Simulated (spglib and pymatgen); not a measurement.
```cif
data_Li4O20P4Ti4
_chemical_formula_sum 'Li4 Ti4 P4 O20'
_space_group_name_H-M_alt 'P-1'
_space_group_IT_number 2
_space_group_name_Hall '-P 1'
_cell_length_a 6.88125
_cell_length_b 7.10550
_cell_length_c 7.85745
_cell_angle_alpha 90.633
_cell_angle_beta 91.409
_cell_angle_gamma 116.911
loop_
_atom_site_label
_atom_site_type_symbol
_atom_site_symmetry_multiplicity
_atom_site_Wyckoff_symbol
_atom_site_fract_x
_atom_site_fract_y
_atom_site_fract_z
_atom_site_occupancy
Li1 Li 2 i 0.68980 0.18960 0.56290 1
Li2 Li 2 i 0.21200 0.28990 0.06270 1
Ti1 Ti 2 i 0.24680 0.01360 0.76110 1
Ti2 Ti 2 i 0.24570 0.51230 0.73960 1
P1 P 2 i 0.27010 0.23940 0.40470 1
P2 P 2 i 0.23030 0.75260 0.09550 1
O1 O 2 i 0.55350 0.08970 0.82080 1
O2 O 2 i 0.27070 0.26130 0.83030 1
O3 O 2 i 0.76780 0.25760 0.32970 1
O4 O 2 i 0.35430 0.11460 0.51890 1
O5 O 2 i 0.24270 0.40720 0.51010 1
O6 O 2 i 0.86110 0.13190 0.02100 1
O7 O 2 i 0.42420 0.34390 0.25940 1
O8 O 2 i 0.74690 0.42020 0.00830 1
O9 O 2 i 0.08050 0.65620 0.24480 1
O10 O 2 i 0.05480 0.08730 0.31760 1
```

Do the factor-group analysis of the Γ-point phonons.

Point group -1, 32 atoms in the primitive cell, 96 modes. Γ = 48Ag + 48Au. Acoustic: 3Au. IR active: 45Au. Raman active: 48Ag. Silent: none. (Labels as in phonopy's character tables, standard setting.)

Coordinates from mp-559441 of the Materials Project (computed, not measured). Analysis: spglib and pymatgen, 0.01 Å.
